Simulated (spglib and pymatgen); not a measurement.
GdGeIr: a form to analyse

```cif
data_Gd4Ge4Ir4
_chemical_formula_sum 'Gd4 Ge4 Ir4'
_space_group_name_H-M_alt 'Pnma'
_space_group_IT_number 62
_space_group_name_Hall '-P 2ac 2n'
_cell_length_a 6.97621
_cell_length_b 4.33696
_cell_length_c 7.56028
_cell_angle_alpha 90.000
_cell_angle_beta 90.000
_cell_angle_gamma 90.000
loop_
_atom_site_label
_atom_site_type_symbol
_atom_site_symmetry_multiplicity
_atom_site_Wyckoff_symbol
_atom_site_fract_x
_atom_site_fract_y
_atom_site_fract_z
_atom_site_occupancy
Gd1 Gd 4 c 0.00070 0.75000 0.30915 1
Ge1 Ge 4 c 0.29662 0.25000 0.39249 1
Ir1 Ir 4 c 0.15887 0.25000 0.06834 1
```

Q: List the strongest reflections for Ag Kα radiation (λ = 0.560885 Å).

A: Simulated powder pattern, Ag Kα, λ = 0.560885 Å (kinematic, ideal powder, no thermal factors, no anomalous dispersion; the 30 strongest lines at most, above 1 %, up to 2θ = 30°):

```tsv
2θ (°)	d (Å)	I/Imax (%)	hkl
6.27	5.127	16	(101)
9.72	3.311	32	(111)
11.84	2.718	21	(210)
12.21	2.638	97	(112)
12.56	2.563	35	(202)
12.59	2.558	100	(211)
13.59	2.370	22	(103)
14.50	2.223	56	(301)
14.60	2.207	17	(212)
14.79	2.179	72	(013)
14.86	2.168	62	(020)
15.78	2.043	10	(203)
17.91	1.802	7.8	(312)
19.50	1.656	21	(222)
20.19	1.600	15	(123)
20.40	1.584	11	(402)
20.42	1.582	19	(411)
20.82	1.552	42	(321)+(214)
21.74	1.487	8.5	(223)
21.88	1.478	12	(105)
22.66	1.428	7.7	(015)
23.29	1.389	53	(314)
24.43	1.326	14	(132)
24.62	1.315	15	(231)
24.76	1.308	10	(511)
25.33	1.279	11	(422)
25.85	1.254	15	(033)
25.86	1.253	13	(512)
26.55	1.221	13	(125)
29.98	1.084	7.9	(040)
```

The structure is the DFT-relaxed one (GGA, GGA+U or r2SCAN) of Materials Project entry mp-1102413. By spglib and pymatgen, symprec 0.01 Å.
